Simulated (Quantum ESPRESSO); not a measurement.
Input and output of a self-consistent single point for Cl (P1, 4 atoms in the cell) (Quantum ESPRESSO).

Method of the run: PBE, GBRV 1.5 ultrasoft (PBE) pseudopotentials (plane waves; Quantum ESPRESSO 7.5).

```xyz
4
Lattice="2.2400 -3.1200 0.0000 2.2400 3.1200 0.0000 0.0000 0.0000 8.2600" Properties=species:S:1:pos:R:3 pbc="T T T"
Cl     4.0029    -0.0162     7.4212
Cl     2.7433    -0.0296     3.2655
Cl     1.6637     0.0164     5.0290
Cl     0.5502     0.0295     0.8042
```

Reference input (self-consistent single point, DFT, PBE, plane waves, PseudoDojo stringent norm-conserving (PBE) pseudopotentials): ecutwfc = 60 Ry; occupations = smearing; smearing = gaussian; degauss = 0.00147 Ry; potentials = {Cl: Cl.upf}; K_POINTS = automatic 6 6 3 0 0 0; conv_thr = 1e-09 Ry; mixing_beta = 0.7. This run's input differs from it in these lines:

```diff
@@ -11,3 +11,4 @@
   ntyp = 1
-  ecutwfc = 60
+  ecutwfc = 40
+  ecutrho = 200
   occupations = 'smearing'
@@ -21,3 +22,3 @@
 ATOMIC_SPECIES
-Cl    35.4500  Cl.upf
+Cl    35.4500  cl_pbe_v1.4.uspp.F.UPF
 ATOMIC_POSITIONS crystal
```

The program printed (abridged):

```
     Self-consistent Calculation

     iteration #  1     ecut=    40.00 Ry     beta= 0.70

     Threshold (ethr) on eigenvalues was too large:
     Diagonalizing with lowered threshold

     negative rho (up, down):  5.955E-02 0.000E+00

     total energy              =    -133.14555477 Ry
     estimated scf accuracy    <       0.10014113 Ry

     iteration #  2     ecut=    40.00 Ry     beta= 0.70

     negative rho (up, down):  5.919E-02 0.000E+00

     total energy              =    -133.15284883 Ry
     estimated scf accuracy    <       0.00401703 Ry

     iteration #  3     ecut=    40.00 Ry     beta= 0.70

     negative rho (up, down):  5.905E-02 0.000E+00

     total energy              =    -133.15347167 Ry
     estimated scf accuracy    <       0.00074114 Ry

   [... 4 blocks of this kind left out ...]

     iteration #  8     ecut=    40.00 Ry     beta= 0.70

     negative rho (up, down):  5.892E-02 0.000E+00

     total energy              =    -133.15371319 Ry
     estimated scf accuracy    <       0.00000001 Ry

     iteration #  9     ecut=    40.00 Ry     beta= 0.70

     negative rho (up, down):  5.892E-02 0.000E+00
     End of self-consistent calculation

     the Fermi energy is     1.6763 ev

!    total energy              =    -133.15371319 Ry
     estimated scf accuracy    <          4.1E-10 Ry
     smearing contrib. (-TS)   =      -0.00000000 Ry
     internal energy E=F+TS    =    -133.15371319 Ry

     convergence has been achieved in   9 iterations

     negative rho (up, down):  5.892E-02 0.000E+00

     Forces acting on atoms (cartesian axes, Ry/au):

     atom    1 type  1   force =    -0.03099749   -0.00039006   -0.05447368
     atom    2 type  1   force =    -0.01398182    0.00164931    0.02283276
     atom    3 type  1   force =     0.01354255   -0.00159113   -0.02333924
     atom    4 type  1   force =     0.03143676    0.00033188    0.05498016

     Total force =     0.096901     Total SCF correction =     0.000033

     negative rho (up, down):  5.892E-02 0.000E+00
          total   stress  (Ry/bohr**3)                   (kbar)     P=       14.39
   0.00007477   0.00000492   0.00020301           11.00        0.72       29.86
   0.00000492   0.00008637   0.00000013            0.72       12.71        0.02
   0.00020301   0.00000013   0.00013241           29.86        0.02       19.48

   JOB DONE.
```

The run converged in 9 iterations. Against the reference run the pressure moves little (1.38 to 1.44 GPa), the largest force goes from 1.595 to 1.628 eV/Å and the gap on the mesh goes from 2.292 to 2.332 eV.

The starting cell has typed, rounded lattice constants, without a prior relaxation at this level. Its atoms were displaced at random from the sites of space group no. 64. Forces in this geometry exceed 1 eV/Å.

Cost on one core of a shared machine: roughly 80 s.
